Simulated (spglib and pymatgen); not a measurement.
```cif
data_Al8Ho8
_chemical_formula_sum 'Ho8 Al8'
_space_group_name_H-M_alt 'Pbcm'
_space_group_IT_number 57
_space_group_name_Hall '-P 2c 2b'
_cell_length_a 5.79178
_cell_length_b 11.33295
_cell_length_c 5.57376
_cell_angle_alpha 90.000
_cell_angle_beta 90.000
_cell_angle_gamma 90.000
loop_
_atom_site_label
_atom_site_type_symbol
_atom_site_symmetry_multiplicity
_atom_site_Wyckoff_symbol
_atom_site_fract_x
_atom_site_fract_y
_atom_site_fract_z
_atom_site_occupancy
Ho1 Ho 4 d 0.16222 0.01556 0.25000 1
Ho2 Ho 4 d 0.40031 0.33245 0.25000 1
Al1 Al 4 c 0.06923 0.75000 0.00000 1
Al2 Al 4 d 0.66160 0.09818 0.25000 1
```

Q: Describe the stacking of atomic layers parallel to (001) and the surface mesh of an ideal cut.

A: Surface mesh 5.792 Å × 11.333 Å, angle 90.0°, area 65.64 Å². The stacking repeats (up to a lateral shift) every 5.574 Å. Layers (atoms within 0.1 Å grouped), per mesh:

```csv
layer,height (Å),atoms,gap to next (Å)
1,0.00,Al2 Ho4,1.39
2,1.39,Al2,1.39
3,2.79,Al2 Ho4,1.39
4,4.18,Al2,1.39
```

Coordinates from mp-1188420 of the Materials Project (computed, not measured). Worked out with spglib and pymatgen to 0.01 Å.
